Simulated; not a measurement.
Input file for the program: R-wB97M-V/def2-TZVPP on C5H6 (SMILES C1=CCC=C1).

Input for the program:
```yaml
crystal:
  periodic: [false, false, false]
  atoms:
    - {symbol: C, position_ang: [-0.84090917, 0.98180525, 0.17068733]}
    - {symbol: C, position_ang: [-1.13200998, -0.32999555, 0.17205731]}
    - {symbol: C, position_ang: [0.12748678, -1.11273856, -0.05952646]}
    - {symbol: C, position_ang: [1.17510696, -0.04618471, -0.19218425]}
    - {symbol: C, position_ang: [0.59569658, 1.15853229, -0.05615127]}
    - {symbol: H, position_ang: [-1.54282546, 1.79122908, 0.31281738]}
    - {symbol: H, position_ang: [-2.10404785, -0.77758815, 0.31406449]}
    - {symbol: H, position_ang: [0.06245336, -1.73745988, -0.95854967]}
    - {symbol: H, position_ang: [0.34258442, -1.79784417, 0.76939798]}
    - {symbol: H, position_ang: [2.22126003, -0.24550995, -0.36881305]}
    - {symbol: H, position_ang: [1.09520431, 2.11575436, -0.10379983]}
basis:
  gaussian:
    orbitals: def2-TZVPP
hamiltonian:
  xc: {name: wB97M-V}
scf: {lower_state_search: off}
```

The log:

```
WARN dft: RAYON_NUM_THREADS=2 ignored (pool sized by the plan → 2); use --threads N
Functional definition: wB97M-V
these checks for a lower state are left out or cut short: stability, starts, cluster_reference, orbital_swaps, neighbouring_geometries, increment
integrals: 0.19 GiB planned
1254 factors; their error is unknown
integrals: 0.23 GiB planned
321 factors; integrals over basis functions are off by at most 9.7e-6 eV
mean field: 1.83 GiB planned
mean field evaluation 1: about -5275.8835 eV, gradient 4.8e1 eV
mean field evaluation 2: about -5278.0024 eV, gradient 3.8e1 eV
mean field evaluation 4: about -5281.2660 eV, gradient 6.2e-1 eV
mean field evaluation 8: about -5281.2859 eV, gradient 2.4e-2 eV
mean field evaluation 16: about -5281.2645 eV, gradient 2.1e-5 eV
mean field -5281.26449327 eV, -194.0828903580 hartree, gradient 6.1e-6 eV, S^2 0.000000; 0 other end points of the search recorded, 0 dependent functions left out
reference -5281.26453927 eV, -194.0828920483 hartree; 18, 18 occupied and 221, 221 virtual orbitals, 1254 factors
Total energy: -5281.26453927 eV, -194.0828920483 hartree
Checks for a lower state left out: stability, starts, cluster_reference, orbital_swaps, neighbouring_geometries, increment
```

The calculation finished and met its thresholds.

Cost: very roughly 9 core-seconds.
